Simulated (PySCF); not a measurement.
Highest harmonic wavenumber (cm⁻¹) of eight compounds of closed-shell metals: PBE-D3(BJ) beside B3LYP-D3(BJ), computed with PySCF for isolated molecules in the bases named; differences from unrounded values. The eight are the first of their class met in an unordered collection, after screening for sound electronic states; none was chosen by its value. Each level has its own optimised geometry.

```json
[
 {"molecule": "Al(H)(Me)2(NH3) (C2H10AlN), SMILES N.[CH3][AlH][CH3] (of its parts, which are bonded in the computed structure), neutral, multiplicity 1", "basis": "def2-SVP", "B3LYP-D3(BJ)": "3571", "PBE-D3(BJ)": "3502", "difference": "-69"},
 {"molecule": "Al(F)(Br)(Me) (CH₃AlBrF), SMILES [CH3][Al]([F])[Br]", "basis": "def2-SVP", "B3LYP-D3(BJ)": "3137", "PBE-D3(BJ)": "3094", "difference": "-43"},
 {"molecule": "Al(H)(F)2(AsH3) (AlAsF2H4), SMILES [AsH3].[F][AlH][F] (of its parts, which are bonded in the computed structure), neutral, multiplicity 1", "basis": "def2-SVP", "B3LYP-D3(BJ)": "2282", "PBE-D3(BJ)": "2232", "difference": "-50"},
 {"molecule": "Al(OH)3(SH2) (AlH₅O₃S), SMILES S.[OH][Al]([OH])[OH] (of its parts, which are bonded in the computed structure), neutral, multiplicity 1", "basis": "def2-SVP", "B3LYP-D3(BJ)": "3924", "PBE-D3(BJ)": "3819", "difference": "-106"},
 {"molecule": "Al(F)(NCO)(OH) (CHAlFNO₂), SMILES O=C=[N][Al]([OH])[F]", "basis": "def2-SVP", "B3LYP-D3(BJ)": "3939", "PBE-D3(BJ)": "3823", "difference": "-116"},
 {"molecule": "Al(F)(Me)2(OH2) (C2H8AlFO), SMILES O.[CH3][Al]([CH3])[F] (of its parts, which are bonded in the computed structure), neutral, multiplicity 1", "basis": "def2-SVP", "B3LYP-D3(BJ)": "3832", "PBE-D3(BJ)": "3718", "difference": "-114"},
 {"molecule": "Al(AsH2)(F)(OMe) (CH₅AlAsFO), SMILES C[O][Al]([F])[AsH2]", "basis": "def2-SVP", "B3LYP-D3(BJ)": "3068", "PBE-D3(BJ)": "3002", "difference": "-66"},
 {"molecule": "Ga(H)2(Et) (C2H7Ga), SMILES C[CH2][GaH2]", "basis": "def2-SVP", "B3LYP-D3(BJ)": "3099", "PBE-D3(BJ)": "3049", "difference": "-49"}
]
```

PBE-D3(BJ) lies below B3LYP-D3(BJ) in 8 and above it in 0 of the eight; the mean signed difference is -77 and the largest -116 cm⁻¹.
